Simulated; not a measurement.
Dissociation curve of SMILES CC=O. The C2–H7 bond (C2 also carries C, O; H7 carries nothing else) is varied alone, starting from the PBE0/def2-TZVP optimised geometry.

Level of theory: FIC MRCISD+Q on CASSCF(2,2)/cc-pVTZ, frozen core run with an electronic-structure code.

Relative to R = 1.11 Å, what are the energies at R = 0.88, 0.95, 1.18, 1.83 Å?

28.7 kcal/mol at 0.88 Å, 11.7 kcal/mol at 0.95 Å, 1.5 kcal/mol at 1.18 Å, 53.1 kcal/mol at 1.83 Å.
